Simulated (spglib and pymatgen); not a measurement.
## BaFe$_{2}$S$_{2}$O: one structure

This cell was written in a non-standard basis with a shifted origin.

```yaml
crystal:
  lattice:
    - [-0.33403, 5.33362, -4.02361]
    - [-4.26593, 5.71736, 7.93296]
    - [-0.49315, 11.25498, 3.83884]
  atoms:
    - { symbol: Ba, position: [0.17092, 0.12305, 0.36090] }
    - { symbol: Ba, position: [0.11874, 0.62305, 0.36090] }
    - { symbol: Fe, position: [0.85681, 0.12305, 0.02643] }
    - { symbol: Fe, position: [0.18787, 0.12305, 0.69537] }
    - { symbol: Fe, position: [0.43285, 0.62305, 0.69537] }
    - { symbol: Fe, position: [0.10179, 0.62305, 0.02643] }
    - { symbol: O, position: [0.42132, 0.62305, 0.86090] }
    - { symbol: O, position: [0.86834, 0.12305, 0.86090] }
    - { symbol: S, position: [0.12354, 0.62305, 0.65018] }
    - { symbol: S, position: [0.58756, 0.12305, 0.65018] }
    - { symbol: S, position: [0.16612, 0.12305, 0.07162] }
    - { symbol: S, position: [0.70210, 0.62305, 0.07162] }
```

Q: What is the symmetry of this crystal? Give space group, standard cell and sites.

A: Orthorhombic, point group mmm, Pearson symbol oP12; the primitive cell holds 12 atoms. Sites, in one of the equivalent choices of origin:

Space group Pmmn, origin choice 1 (No. 59); a = 4.112 Å, b = 9.844 Å, c = 6.689 Å, α = 90.00°, β = 90.00°, γ = 90.00°

```json
[
 {"atom": "Ba", "site": "2b", "symmetry": "mm2", "x": "0.5000", "y": "0.0000", "z": "0.4739"},
 {"atom": "Fe", "site": "4e", "symmetry": "m..", "x": "0.5000", "y": "0.3345", "z": "0.1225"},
 {"atom": "S", "site": "4e", "symmetry": "m..", "x": "0.0000", "y": "0.2107", "z": "0.2320"},
 {"atom": "O", "site": "2a", "symmetry": "mm2", "x": "0.0000", "y": "0.0000", "z": "0.7235"}
]
```

Coordinates from mp-1095213 of the Materials Project (computed, not measured). (spglib and pymatgen; tolerance 0.01 Å.)
